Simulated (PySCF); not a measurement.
Gas-phase reaction: 2 CH₃CCl₃ → CCl₂ + C₃H₆ (propylene) + 4 Cl

Computed with PySCF and rigid-rotor harmonic-oscillator thermochemistry at 1 bar. † marks an energy on the PBE0/def2-TZVP geometry and frequencies. MP2 and CCSD(T) freeze the core. Open shells (unrestricted): Cl (multiplicity 2, electronic degeneracy 6); the rest are closed-shell singlets. Spin-orbit splitting is ignored; it lowers the true energy and changes the entropy of Cl. B3LYP is the form with VWN-RPA correlation. MP2 isn't extrapolated to the basis-set limit; its ΔH°(298 K) is 1013.6 kJ in def2-SVP and 1091.6 kJ in def2-TZVPP. CCSD(T) isn't extrapolated to the basis-set limit; its ΔH°(298 K) is 925.4 kJ in def2-SVP and 980.8 kJ in def2-TZVPP. The harmonic model lacks anharmonicity and excited electronic states, which grow with temperature; levels with a mode under 35 cm⁻¹ are left out. Internal rotation in CH₃CCl₃, C₃H₆ (propylene) is treated as a harmonic vibration of one conformer, which makes the entropy rough. Warning, large T1 diagnostic: CCl₂ (CCSD(T)/def2-TZVPP†).

ΔH° and ΔS° at 298 K: B3LYP/def2-TZVP† 924 kJ, 564 J/K; BLYP/def2-TZVP† 897 kJ, 564 J/K; CCSD(T)/def2-TZVPP† 981 kJ, 564 J/K; MP2/def2-TZVPP† 1092 kJ, 564 J/K; PBE/def2-TZVP† 1047 kJ, 564 J/K; PBE0/def2-QZVP† 1033 kJ, 564 J/K.

Q: With the heat capacities included, give log10 K (1 bar) at 1000, 1200, 1600, 1800, 2500 K from B3LYP/def2-TZVP†, BLYP/def2-TZVP†, CCSD(T)/def2-TZVPP†, MP2/def2-TZVPP†, PBE/def2-TZVP†, PBE0/def2-QZVP†.

A: 
```tsv
T (K)	B3LYP/def2-TZVP†	BLYP/def2-TZVP†	CCSD(T)/def2-TZVPP†	MP2/def2-TZVPP†	PBE/def2-TZVP†	PBE0/def2-QZVP†
1000	-18.9	-17.5	-21.8	-27.6	-25.3	-24.6
1200	-10.9	-9.7	-13.4	-18.2	-16.2	-15.6
1600	-0.9	-0.1	-2.8	-6.4	-4.9	-4.5
1800	2.3	3.1	0.7	-2.5	-1.2	-0.8
2500	9.7	10.3	8.5	6.2	7.1	7.4
```
